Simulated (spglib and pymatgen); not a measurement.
Space group P2₁/c (No. 14); a = 5.6550 Å, b = 6.0268 Å, c = 9.8463 Å, α = 90.00°, β = 124.36°, γ = 90.00°

| atom | site | symmetry | x | y | z |
|---|---|---|---|---|---|
| Na | 2a | -1 | 0.0000 | 0.0000 | 0.0000 |
| La | 4e | 1 | 0.2281 | 0.5665 | 0.2466 |
| Os | 2d | -1 | 0.5000 | 0.0000 | 0.5000 |
| O | 4e | 1 | 0.2664 | 0.2783 | 0.4320 |
| O | 4e | 1 | 0.6134 | 0.4502 | 0.2294 |
| O | 4e | 1 | 0.8402 | 0.3262 | 0.0510 |

Task: List all atoms of the conventional cell.

Result: 20 atoms, in fractional coordinates:

```
atom       x       y       z
----  ------  ------  ------
Na    0.0000  0.0000  0.0000
Na    0.0000  0.5000  0.5000
La    0.2281  0.5665  0.2466
La    0.2281  0.9335  0.7466
La    0.7719  0.0665  0.2534
La    0.7719  0.4335  0.7534
Os    0.5000  0.0000  0.5000
Os    0.5000  0.5000  0.0000
O     0.2664  0.2217  0.9320
O     0.2664  0.2783  0.4320
O     0.7336  0.7217  0.5680
O     0.7336  0.7783  0.0680
O     0.3866  0.5498  0.7706
O     0.3866  0.9502  0.2706
O     0.6134  0.0498  0.7294
O     0.6134  0.4502  0.2294
O     0.1598  0.6738  0.9490
O     0.1598  0.8262  0.4490
O     0.8402  0.1738  0.5510
O     0.8402  0.3262  0.0510
```

Coordinates from mp-12337 of the Materials Project (computed, not measured). Worked out with spglib and pymatgen to 0.01 Å.
